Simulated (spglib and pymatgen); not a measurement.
Simulated powder pattern, Cu Kα1, λ = 1.54056 Å (kinematic, ideal powder, no thermal factors, no anomalous dispersion; the 14 strongest lines at most, above 1 %, up to 2θ = 90°):

```csv
2θ (°),I/Imax (%)
22.58,22
31.93,47
32.13,99
32.37,49
32.45,100
39.58,24
46.10,64
46.52,30
57.02,22
57.22,21
57.38,19
57.53,20
57.98,18
67.94,17
```

**Question.** To which candidate does the pattern belong?
A. SrPr2Mn3O9, C2/c (No. 15), a = 9.6229 Å, b = 5.6018 Å, c = 13.4459 Å, α = γ = 90.00°, β = 90.36°
B. CaPrMn2O6, Pmn2₁ (No. 31), a = 7.7214 Å, b = 5.5001 Å, c = 5.4538 Å, α = β = γ = 90.00°
C. SrPrGa3O7, Cmm2 (No. 35), a = 11.4205 Å, b = 11.4748 Å, c = 5.3679 Å, α = β = γ = 90.00°
D. Sr2TiMnO6, Fm-3m (No. 225), a = b = c = 7.7865 Å, α = β = γ = 90.00°

**Answer.** A, SrPr2Mn3O9, C2/c (No. 15), a = 9.6229 Å, b = 5.6018 Å, c = 13.4459 Å, α = γ = 90.00°, β = 90.36°

Other candidates: CaPrMn2O6, DFT-relaxed, Materials Project mp-40630; SrPrGa3O7, DFT-relaxed, Materials Project mp-1218050; Sr2TiMnO6, DFT-relaxed, Materials Project mp-1218686.

Structure: Materials Project mp-1218264, relaxed with DFT. (spglib and pymatgen; tolerance 0.01 Å.)
